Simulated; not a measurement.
Input (B3LYP/LANL2DZ): The .json file is the Basis Set Exchange's LANL2DZ.

Input for the program:
```yaml
crystal:
  periodic: [false, false, false]
  atoms:
    - {symbol: Si, position_ang: [-0.00000000, -0.00000000, -0.60350061]}
    - {symbol: F, position_ang: [0.00000000, 0.00000000, 0.93877873]}
basis:
  gaussian:
    orbitals: LANL2DZ.json
hamiltonian:
  xc: {name: B3LYP}
total_charge: 1
relax: {f_tol: 0.003, max_steps: 120}
```

Output:

```
WARN dft: RAYON_NUM_THREADS=1 ignored (pool sized by the plan → 1); use --threads N
Functional definition: B3LYP
integrals: 0.00 GiB planned
220 factors; integrals over basis functions are off by at most 7.1e-5 eV
mean field: 0.05 GiB planned
mean field evaluation 1: about -2798.4670 eV, gradient 8.6e1 eV
mean field evaluation 2: about -2638.0798 eV, gradient 2.3e2 eV
mean field evaluation 4: about -2813.4299 eV, gradient 2.8e0 eV
mean field evaluation 8: about -2813.4418 eV, gradient 6.2e-2 eV
mean field -2813.44180746 eV, -103.3920794047 hartree, gradient 1.4e-6 eV, S^2 0.000000; 0 other end points of the search recorded, 0 dependent functions left out
the calculation of the forces begins
reference -2813.44195456 eV, -103.3920848105 hartree; 6, 6 occupied and 11, 11 virtual orbitals, 220 factors
relax step   1: F+E_penalty+E_count = -2813.44180746 eV  Δ(F+E_penalty+E_count) = +0.000e0 eV  max|allowed force component| = 3.259e0 eV/Å  Δτ_max = 0.0000 Å  (22 SCF iters, accepted)
these checks for a lower state are left out or cut short: starts, cluster_reference, orbital_swaps, neighbouring_geometries, increment
integrals: 0.00 GiB planned
220 factors; integrals over basis functions are off by at most 7.1e-5 eV
mean field: 0.05 GiB planned
mean field evaluation 16: about -2813.5125 eV, gradient 2.9e0 eV
mean field -2813.52137311 eV, -103.3950033885 hartree, gradient 6.6e-6 eV, S^2 0.000000; 0 other end points of the search recorded, 0 dependent functions left out
the calculation of the forces begins
reference -2813.52151977 eV, -103.3950087782 hartree; 6, 6 occupied and 11, 11 virtual orbitals, 220 factors
relax step   2: F+E_penalty+E_count = -2813.52137311 eV  Δ(F+E_penalty+E_count) = -7.957e-2 eV  max|allowed force component| = 1.820e0 eV/Å  Δτ_max = 0.0158 Å  (23 SCF iters, accepted)
these checks for a lower state are left out or cut short: starts, cluster_reference, orbital_swaps, neighbouring_geometries, increment
integrals: 0.00 GiB planned
220 factors; integrals over basis functions are off by at most 7.7e-5 eV
mean field: 0.05 GiB planned
mean field -2813.56326414 eV, -103.3965428554 hartree, gradient 8.3e-6 eV, S^2 0.000000; 0 other end points of the search recorded, 0 dependent functions left out
the calculation of the forces begins
reference -2813.56341064 eV, -103.3965482392 hartree; 6, 6 occupied and 11, 11 virtual orbitals, 220 factors
relax step   3: F+E_penalty+E_count = -2813.56326414 eV  Δ(F+E_penalty+E_count) = -4.189e-2 eV  max|allowed force component| = 2.260e-1 eV/Å  Δτ_max = 0.0211 Å  (24 SCF iters, accepted)
these checks for a lower state are left out or cut short: starts, cluster_reference, orbital_swaps, neighbouring_geometries, increment
integrals: 0.00 GiB planned
220 factors; integrals over basis functions are off by at most 7.9e-5 eV
mean field: 0.05 GiB planned
mean field evaluation 32: about -2813.5647 eV, gradient 5.8e-1 eV
mean field -2813.56402472 eV, -103.3965708064 hartree, gradient 7.3e-6 eV, S^2 0.000000; 0 other end points of the search recorded, 0 dependent functions left out
the calculation of the forces begins
reference -2813.56417124 eV, -103.3965761908 hartree; 6, 6 occupied and 11, 11 virtual orbitals, 220 factors
relax step   4: F+E_penalty+E_count = -2813.56402472 eV  Δ(F+E_penalty+E_count) = -7.606e-4 eV  max|allowed force component| = 8.128e-3 eV/Å  Δτ_max = 0.0035 Å  (25 SCF iters, accepted)
these checks for a lower state are left out or cut short: starts, cluster_reference, orbital_swaps, neighbouring_geometries, increment
integrals: 0.00 GiB planned
220 factors; integrals over basis functions are off by at most 7.9e-5 eV
mean field: 0.05 GiB planned
mean field -2813.56402573 eV, -103.3965708434 hartree, gradient 1.4e-5 eV, S^2 0.000000; 0 other end points of the search recorded, 0 dependent functions left out
the calculation of the forces begins
reference -2813.56417225 eV, -103.3965762277 hartree; 6, 6 occupied and 11, 11 virtual orbitals, 220 factors
relax step   5: F+E_penalty+E_count = -2813.56402573 eV  Δ(F+E_penalty+E_count) = -1.006e-6 eV  max|allowed force component| = 4.457e-4 eV/Å  Δτ_max = 0.0001 Å  (15 SCF iters, accepted)
integrals: 0.00 GiB planned
220 factors; integrals over basis functions are off by at most 7.9e-5 eV
mean field: 0.05 GiB planned
mean field -2813.56402573 eV, -103.3965708434 hartree, gradient 1.4e-5 eV, S^2 0.000000; 1 other end points of the search recorded, 0 dependent functions left out
the calculation of the forces begins
reference -2813.56417225 eV, -103.3965762277 hartree; 6, 6 occupied and 11, 11 virtual orbitals, 220 factors
Total energy: -2813.56417225 eV, -103.3965762277 hartree
Atom 0 at    -0.000000     0.000000    -0.643730 Å, force     0.000000    -0.000000    -0.000446 eV/Å
Atom 1 at     0.000000    -0.000000     0.979008 Å, force    -0.000000     0.000000     0.000446 eV/Å
Dipole moment:    -0.000000    -0.000000    -0.813221 e Å
```

The dipole moment of an ion depends on the origin.
